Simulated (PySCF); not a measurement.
Gas-phase reaction: 2 CHF + 3 CH3CHF2 = 4 CHF2 + C4H10 (isobutane)

Energies from PySCF (xtb for GFN2), thermal terms from the rigid-rotor harmonic-oscillator model, ideal gas at 1 bar. † marks an energy on the PBE0/def2-TZVP geometry and frequencies; other levels use their own. MP2 and CCSD(T) freeze the core. 6-31G* has spherical d functions here. Open shells (unrestricted): CHF2 (multiplicity 2); the rest are closed-shell singlets. GFN2 has no spin-polarisation term. B3LYP is the form with VWN-RPA correlation. CHF, CHF2: computed as isolated molecules; such fragments, hydroxides, amides, oligomers or adducts are transient or little studied in the gas. MP2 isn't extrapolated to the basis-set limit; its ΔH°(298 K) is 44.4 kJ in def2-SVP and 73.7 kJ in def2-TZVPP. CCSD(T) isn't extrapolated to the basis-set limit. The harmonic model lacks anharmonicity and excited electronic states, which grow with temperature; levels with a mode under 35 cm⁻¹ are left out. Internal rotation in CH3CHF2, C4H10 (isobutane) is treated as a harmonic vibration of one conformer, which makes the entropy rough.

```csv
level,"ΔE electronic, kJ","ΔH°(298 K), kJ","ΔS°(298 K), J/K","ΔG°(1000 K), kJ"
B3LYP/6-31G*,61,64,28,37
BLYP/def2-TZVP†,62,66,27,41
CCSD(T)/def2-SVP†,77,81,27,56
GFN2-xTB,163,168,25,144
HF/6-31G*,-24,-22,28,-48
MP2/def2-SVP†,41,44,27,20
MP2/def2-TZVPP†,70,74,27,49
PBE/def2-SVP,17,21,27,-4
PBE0/def2-SVP†,10,13,27,-11
r2SCAN/def2-TZVP†,-8,-5,27,-29
```
ΔH° is lowest at HF/6-31G* and highest at GFN2-xTB. No reference value is set beside these.
